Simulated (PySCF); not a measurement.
Gas-phase reaction: C₆H₆ + 5 H₂ ⇌ 2 C₃H₈

Computed with PySCF (xtb for GFN2) and rigid-rotor harmonic-oscillator thermochemistry at 1 bar. The comparison is the NASA 1993 polynomial table, which mixes measured and estimated data. † marks an energy on the PBE0/def2-TZVP geometry and frequencies; other levels use their own. 6-31G* has spherical d functions here. All species are closed-shell singlets. The harmonic model lacks anharmonicity and excited electronic states, which grow with temperature; levels with a mode under 35 cm⁻¹ are left out. Internal rotation in C₃H₈ is treated as a harmonic vibration of one conformer, which makes the entropy rough.

log10 K (1 bar standard state):

```csv
T (K),table,BLYP/def2-TZVP†,GFN2-xTB,HF/6-31G*,M06-2X/def2-TZVP†
800,-2.1,-6.8,4.8,2.6,-2.3
1000,-6.3,-10.1,-0.9,-2.6,-6.5
1400,-11.2,-13.9,-7.5,-8.6,-11.3
1800,-13.8,-15.9,-11.1,-11.9,-13.9
2500,-16.4,-17.8,-14.5,-15.0,-16.3
```
Ten kJ in ΔG° is worth 0.65 decades in K at 800 K and 0.21 at 2500 K.
